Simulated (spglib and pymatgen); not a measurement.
# SmGeAu in P6₃mc

Space group P6₃mc (No. 186); a = 4.435 Å, b = 4.435 Å, c = 7.724 Å, α = 90.00°, β = 90.00°, γ = 120.00°

```tsv
atom	site	symmetry	x	y	z
Sm	2a	3m.	0.0000	0.0000	0.2507
Ge	2b	3m.	0.3333	0.6667	0.4660
Au	2b	3m.	0.3333	0.6667	0.0233
```

In the conventional cell, repeated periodically, the Sm atom at (0.0000, 0.0000, 0.2507) of the first cell is removed; no atom relaxes.

**Question.** Which space group has the crystal after this change?

**Answer.** Trigonal, point group 3m (order 6, from 12), Pearson symbol hP5. Sites in one of the equivalent settings:

Space group P3m1 (No. 156); a = 4.4346 Å, b = 4.4346 Å, c = 7.7240 Å, α = 90.00°, β = 90.00°, γ = 120.00°

```tsv
atom	site	symmetry	x	y	z
Sm	1a	3m.	0.0000	0.0000	0.7507
Ge	1c	3m.	0.6667	0.3333	0.9660
Ge	1b	3m.	0.3333	0.6667	0.4660
Au	1c	3m.	0.6667	0.3333	0.5233
Au	1b	3m.	0.3333	0.6667	0.0233
```

Structure: Materials Project mp-1019101, relaxed with DFT. Analysis: spglib and pymatgen, 0.01 Å.
